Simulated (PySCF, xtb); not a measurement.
CH4Cl2FNSi, SMILES N[Si](Cl)(Cl)CF.

xtb with GFN2-xTB at its own geometry gives an orbital gap of 6.41 eV and a dipole moment of 1.75 D.

The structure is a stationary point at B3LYP-D3(BJ)/def2-SVP. This is a generated structure with no PubChem entry under its InChIKey; it may be hypothetical. One conformer was computed; it need not be the lowest.

Task: What does CAM-B3LYP/def2-TZVP (PySCF) give? (The exact figures need the calculation; the answer reports its results.)

Result: gap 10.90 eV (levels -9.66 and 1.23 eV), dipole 2.23 D.
